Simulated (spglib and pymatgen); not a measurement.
# NaNiPO$_{4}$: one structure

```cif
data_Na4Ni4O16P4
_chemical_formula_sum 'Na4 Ni4 P4 O16'
_space_group_name_H-M_alt 'Pnma'
_space_group_IT_number 62
_space_group_name_Hall '-P 2ac 2n'
_cell_length_a 11.38230
_cell_length_b 6.45840
_cell_length_c 4.68862
_cell_angle_alpha 90.000
_cell_angle_beta 90.000
_cell_angle_gamma 90.000
loop_
_atom_site_label
_atom_site_type_symbol
_atom_site_symmetry_multiplicity
_atom_site_Wyckoff_symbol
_atom_site_fract_x
_atom_site_fract_y
_atom_site_fract_z
_atom_site_occupancy
Na1 Na 4 c 0.22220 0.25000 0.02320 1
Ni1 Ni 4 b 0.00000 0.00000 0.50000 1
P1 P 4 c 0.07950 0.75000 0.09470 1
O1 O 4 c 0.04650 0.25000 0.75500 1
O2 O 4 c 0.42830 0.25000 0.26390 1
O3 O 8 d 0.13950 0.55210 0.21260 1
```

Q: Compute the powder pattern for Cu Kα radiation (λ = 1.54184 Å).

A: Simulated powder pattern, Cu Kα, λ = 1.54184 Å (kinematic, ideal powder, no thermal factors, no anomalous dispersion; the 30 strongest lines at most, above 1 %, up to 2θ = 90°):

| 2θ (°) | I/Imax (%) | hkl |
|---|---|---|
| 15.57 | 100 | (200) |
| 20.49 | 15 | (101) |
| 20.80 | 19 | (210) |
| 23.45 | 7.8 | (011) |
| 24.60 | 7.4 | (201) |
| 30.30 | 41 | (301) |
| 31.44 | 4.9 | (400) |
| 31.86 | 9.3 | (220) |
| 33.40 | 22 | (311) |
| 34.44 | 7.1 | (410) |
| 34.64 | 68 | (121) |
| 37.32 | 6.7 | (221) |
| 41.46 | 19 | (321) |
| 44.23 | 10 | (501) |
| 50.44 | 14 | (402) |
| 50.73 | 31 | (222) |
| 52.64 | 4.6 | (331) |
| 52.95 | 9.9 | (521) |
| 56.24 | 17 | (620) |
| 57.04 | 11 | (040) |
| 58.47 | 9.2 | (422) |
| 59.51 | 4.9 | (240) |
| 59.72 | 5.5 | (103) |
| 60.24 | 8.7 | (701) |
| 65.96 | 6.6 | (341) |
| 67.03 | 5.0 | (123) |
| 72.61 | 5.8 | (820) |
| 79.57 | 4.1 | (442) |
| 80.21 | 4.4 | (523) |
| 87.68 | 6.1 | (741) |

The structure is the DFT-relaxed one (GGA, GGA+U or r2SCAN) of Materials Project entry mp-776388. By spglib and pymatgen, symprec 0.01 Å.
